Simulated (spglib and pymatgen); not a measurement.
The cell below is in an arbitrary setting: basis, origin, orientation and order of atoms are not standard.

```xyz
15
Lattice="6.0190 0.0000 -13.2293 7.4432 -1.9293 0.0000 6.0190 -3.8586 -13.2293" Properties=species:S:1:pos:R:3 pbc="T T T"
Cu     8.9432    -2.0801   -15.8516
Cu     7.8317    -2.0801   -10.6138
Se    13.9395    -4.0094   -18.7694
Se     1.3593    -0.1509    -2.5264
Se    10.2388    -2.0801   -13.7898
Se    10.2571    -2.0801   -17.9012
Se    10.2786    -2.0802    -7.6960
Se     6.5361    -2.0801   -12.6756
Se     6.5178    -2.0801    -8.5642
Se     9.3966    -4.0094   -10.7097
Tl    12.1293    -2.0802   -10.6075
Tl    12.0887    -4.0094   -15.8579
Zr     2.3573    -0.1509    -5.0337
Zr     8.3874    -4.0094   -13.2327
Zr    14.4176    -4.0094   -21.4316
```

### Question
Determine the space group and list the independent atoms.

### Answer
Monoclinic, point group 2/m, Pearson symbol mS30; the primitive cell holds 15 atoms. Sites, in one of the equivalent choices of origin:

Space group C2/m (No. 12); a = 14.886 Å, b = 3.859 Å, c = 14.534 Å, α = 90.00°, β = 114.46°, γ = 90.00°

```json
[
 {"atom": "Zr", "site": "2a", "symmetry": "2/m", "x": "0.0000", "y": "0.0000", "z": "0.0000"},
 {"atom": "Zr", "site": "4i", "symmetry": "m", "x": "0.1545", "y": "0.0000", "z": "0.3802"},
 {"atom": "Tl", "site": "4i", "symmetry": "m", "x": "0.1684", "y": "0.0000", "z": "0.8016"},
 {"atom": "Cu", "site": "4i", "symmetry": "m", "x": "0.0427", "y": "0.5000", "z": "0.1980"},
 {"atom": "Se", "site": "4i", "symmetry": "m", "x": "0.1449", "y": "0.0000", "z": "0.1907"},
 {"atom": "Se", "site": "4i", "symmetry": "m", "x": "0.2037", "y": "0.0000", "z": "0.5815"},
 {"atom": "Se", "site": "4i", "symmetry": "m", "x": "0.0171", "y": "0.5000", "z": "0.3529"},
 {"atom": "Se", "site": "4i", "symmetry": "m", "x": "0.3927", "y": "0.0000", "z": "0.0421"}
]
```

Structure: Materials Project mp-1207399, relaxed with DFT. By spglib and pymatgen, symprec 0.01 Å.
